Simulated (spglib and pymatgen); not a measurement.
```
CELL_PARAMETERS angstrom
      6.35987     0.00000     0.00000
     -0.08366     6.38175     0.00000
     -0.10755    -0.10695     6.38601
ATOMIC_POSITIONS crystal
  Mn 0.56110 0.05500 0.74760
  Mn 0.94270 0.24800 0.43740
  Mn 0.25290 0.43150 0.94570
  Mn 0.43780 0.95080 0.25100
  In 0.06040 0.75050 0.56460
  In 0.74640 0.56550 0.05620
  Sb 0.49820 0.49770 0.49980
  Sb 0.00130 0.00330 0.00050
  O  0.04170 0.69680 0.91070
  O  0.70180 0.90800 0.04410
  O  0.91310 0.03770 0.69800
  O  0.95510 0.30310 0.09210
  O  0.29930 0.08920 0.95700
  O  0.09000 0.95700 0.30040
  O  0.80050 0.57550 0.41880
  O  0.57330 0.42300 0.79870
  O  0.41770 0.79690 0.57160
  O  0.19700 0.43210 0.57540
  O  0.43250 0.57510 0.19960
  O  0.57740 0.20320 0.43060
```

Give it as an XYZ file.


```xyz
20
Lattice="6.3599 0.0000 0.0000 -0.0837 6.3818 0.0000 -0.1075 -0.1069 6.3860" Properties=species:S:1:pos:R:3 pbc="T T T"
Mn     3.4835     0.2710     4.7742
Mn     5.9277     1.5359     2.7932
Mn     1.4706     2.6526     6.0392
Mn     2.6778     6.0409     1.6029
In     0.2606     4.7291     3.6055
In     4.6937     3.6029     0.3589
Sb     3.0731     3.1227     3.1917
Sb     0.0079     0.0210     0.0032
O      0.1090     4.3494     5.8157
O      4.3826     5.7899     0.2816
O      5.7290     0.1659     4.4574
O      6.0390     1.9245     0.5882
O      1.7931     0.4669     6.1114
O      0.4600     6.0752     1.9184
O      4.9979     3.6279     2.6745
O      3.5248     2.6141     5.1005
O      2.5284     5.0245     3.6502
O      1.1549     2.6960     3.6745
O      2.6811     3.6488     1.2746
O      3.6089     1.2507     2.7498
```

The structure is the DFT-relaxed one (GGA, GGA+U or r2SCAN) of Materials Project entry mp-1222032. Worked out with spglib and pymatgen to 0.01 Å.
